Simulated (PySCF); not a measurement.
Gas-phase reaction: 3 GaOH + 3 F2 → 2 GaF3 + Ga(OH)3

Energies from PySCF, thermal terms from the rigid-rotor harmonic-oscillator model, ideal gas at 1 bar. † marks an energy on the PBE0/def2-TZVP geometry and frequencies; other levels use their own. 6-31G* has spherical d functions here. All species are closed-shell singlets. B3LYP is the form with VWN-RPA correlation. Ga: all electrons, no relativistic terms. GaOH, Ga(OH)3: computed as isolated molecules; such fragments, hydroxides, amides, oligomers or adducts are transient or little studied in the gas.

```json
[
 {"level": "B3LYP/6-31G*", "ΔH°(298 K), kJ": "___"},
 {"level": "B3LYP/def2-TZVP†", "ΔH°(298 K), kJ": "-1954"},
 {"level": "HF/6-31G*", "ΔH°(298 K), kJ": "___"},
 {"level": "HF/def2-TZVP†", "ΔH°(298 K), kJ": "___"},
 {"level": "PBE0/def2-QZVP†", "ΔH°(298 K), kJ": "-2043"},
 {"level": "r2SCAN/def2-TZVP†", "ΔH°(298 K), kJ": "-2071"}
]
```

Q: Some entries are withheld; supply them.

A: 
- B3LYP/6-31G*, ΔH°(298 K), kJ: -1885
- HF/6-31G*, ΔH°(298 K), kJ: -2154
- HF/def2-TZVP†, ΔH°(298 K), kJ: -2214
